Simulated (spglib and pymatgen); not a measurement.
CrH$_{12}$I(N$_{2}$Cl)$_{2}$ structure problem

Space group C2/m (No. 12); a = 10.3568 Å, b = 8.8032 Å, c = 6.6956 Å, α = 90.00°, β = 109.01°, γ = 90.00°

| atom | site | symmetry | x | y | z |
|---|---|---|---|---|---|
| Cr | 2c | 2/m | 0.5000 | 0.5000 | 0.5000 |
| H | 8j | 1 | 0.3676 | 0.2380 | 0.3825 |
| H | 8j | 1 | 0.2885 | 0.3676 | 0.2139 |
| H | 8j | 1 | 0.4296 | 0.2890 | 0.1952 |
| I | 2b | 2/m | 0.0000 | 0.5000 | 0.0000 |
| N | 8j | 1 | 0.1158 | 0.1702 | 0.6995 |
| Cl | 4i | m | 0.1548 | 0.0000 | 0.3157 |

Problem. List the strongest reflections for Fe Kα radiation (λ = 1.93735 Å).

Solution. Simulated powder pattern, Fe Kα, λ = 1.93735 Å (kinematic, ideal powder, no thermal factors, no anomalous dispersion; the 30 strongest lines at most, above 1 %, up to 2θ = 90°):

```json
[
 {"2θ (°)": "21.70", "I/Imax (%)": "89", "hkl": "(-1 1 1)"},
 {"2θ (°)": "22.82", "I/Imax (%)": "33", "hkl": "(200)"},
 {"2θ (°)": "23.89", "I/Imax (%)": "6.1", "hkl": "(-2 0 1)"},
 {"2θ (°)": "25.43", "I/Imax (%)": "45", "hkl": "(020)"},
 {"2θ (°)": "27.17", "I/Imax (%)": "100", "hkl": "(111)"},
 {"2θ (°)": "34.43", "I/Imax (%)": "21", "hkl": "(220)"},
 {"2θ (°)": "35.17", "I/Imax (%)": "31", "hkl": "(-2 2 1)"},
 {"2θ (°)": "35.58", "I/Imax (%)": "15", "hkl": "(-2 0 2)"},
 {"2θ (°)": "35.71", "I/Imax (%)": "20", "hkl": "(-3 1 1)"},
 {"2θ (°)": "36.07", "I/Imax (%)": "21", "hkl": "(-1 1 2)"},
 {"2θ (°)": "36.90", "I/Imax (%)": "21", "hkl": "(310)"},
 {"2θ (°)": "44.24", "I/Imax (%)": "8.7", "hkl": "(-2 2 2)"},
 {"2θ (°)": "44.29", "I/Imax (%)": "12", "hkl": "(022)"},
 {"2θ (°)": "45.90", "I/Imax (%)": "35", "hkl": "(131)"},
 {"2θ (°)": "46.08", "I/Imax (%)": "9.1", "hkl": "(311)"},
 {"2θ (°)": "48.91", "I/Imax (%)": "16", "hkl": "(-4 0 2)"},
 {"2θ (°)": "49.04", "I/Imax (%)": "8.0", "hkl": "(202)"},
 {"2θ (°)": "52.23", "I/Imax (%)": "8.1", "hkl": "(040)"},
 {"2θ (°)": "53.84", "I/Imax (%)": "7.3", "hkl": "(420)"},
 {"2θ (°)": "55.91", "I/Imax (%)": "13", "hkl": "(-4 2 2)"},
 {"2θ (°)": "56.04", "I/Imax (%)": "18", "hkl": "(222)"},
 {"2θ (°)": "56.24", "I/Imax (%)": "15", "hkl": "(-3 1 3)"},
 {"2θ (°)": "57.43", "I/Imax (%)": "12", "hkl": "(-5 1 1)"},
 {"2θ (°)": "60.01", "I/Imax (%)": "9.0", "hkl": "(331)"},
 {"2θ (°)": "66.41", "I/Imax (%)": "6.5", "hkl": "(-1 3 3)"},
 {"2θ (°)": "68.78", "I/Imax (%)": "8.2", "hkl": "(-3 3 3)"},
 {"2θ (°)": "69.85", "I/Imax (%)": "9.5", "hkl": "(-5 3 1)"},
 {"2θ (°)": "72.03", "I/Imax (%)": "6.4", "hkl": "(151)"},
 {"2θ (°)": "74.45", "I/Imax (%)": "6.5", "hkl": "(242)"},
 {"2θ (°)": "76.50", "I/Imax (%)": "6.8", "hkl": "(-2 2 4)"}
]
```

Structure: Materials Project mp-1181888, relaxed with DFT. Worked out with spglib and pymatgen to 0.01 Å.
